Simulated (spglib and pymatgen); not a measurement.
# Li$_{3}$LaSb$_{2}$: one structure

Space group P-3m1 (No. 164); a = b = 4.638 Å, c = 7.474 Å, α = β = 90.00°, γ = 120.00°

```json
[
 {"atom": "Li", "site": "1b", "symmetry": "-3m.", "x": "0.0000", "y": "0.0000", "z": "0.5000"},
 {"atom": "Li", "site": "2d", "symmetry": "3m.", "x": "0.6667", "y": "0.3333", "z": "0.3571"},
 {"atom": "La", "site": "1a", "symmetry": "-3m.", "x": "0.0000", "y": "0.0000", "z": "0.0000"},
 {"atom": "Sb", "site": "2d", "symmetry": "3m.", "x": "0.3333", "y": "0.6667", "z": "0.2586"}
]
```

Q: List the strongest reflections for neutron radiation (λ = 1.5401 Å).

A: Simulated powder pattern, neutron, λ = 1.5401 Å (kinematic, ideal powder, no thermal factors, coherent scattering alone; the 30 strongest lines at most, above 1 %, up to 2θ = 90°):

```csv
2θ (°),I/Imax (%),hkl
11.83,44,(0001)
22.11,1.9,(1 0 -1 0)
25.14,100,(0 1 -1 1)+(1 0 -1 1)
32.69,39,(1 0 -1 2)+(0 1 -1 2)
36.01,2.6,(0003)
38.79,18,(1 1 -2 0)
40.69,25,(1 1 -2 1)
42.66,30,(1 0 -1 3)+(0 1 -1 3)
46.01,2.1,(1 1 -2 2)
46.79,32,(2 0 -2 1)+(0 2 -2 1)
48.68,9.0,(0004)
51.61,17,(0 2 -2 2)+(2 0 -2 2)
53.96,7.8,(1 1 -2 3)
59.01,17,(0 2 -2 3)+(2 0 -2 3)
62.34,40,(1 2 -3 1)+(2 1 -3 1)
63.91,35,(1 1 -2 4)
66.39,23,(2 1 -3 2)+(1 2 -3 2)
66.69,14,(0 1 -1 5)+(1 0 -1 5)
70.22,6.8,(3 0 -3 0)
71.51,10,(3 0 -3 1)+(0 3 -3 1)
72.88,26,(2 1 -3 3)+(1 2 -3 3)
75.60,2.6,(1 1 -2 5)
79.91,11,(2 0 -2 5)+(0 2 -2 5)
80.67,10,(1 0 -1 6)+(0 1 -1 6)
81.53,4.4,(3 0 -3 3)+(0 3 -3 3)
81.62,1.6,(2 1 -3 4)+(1 2 -3 4)
83.23,5.6,(2 2 -4 0)
84.46,8.3,(2 2 -4 1)
88.68,26,(3 1 -4 1)+(1 3 -4 1)
89.13,2.4,(1 1 -2 6)
```

The structure is the DFT-relaxed one (GGA, GGA+U or r2SCAN) of Materials Project entry mp-8405. Worked out with spglib and pymatgen to 0.01 Å.
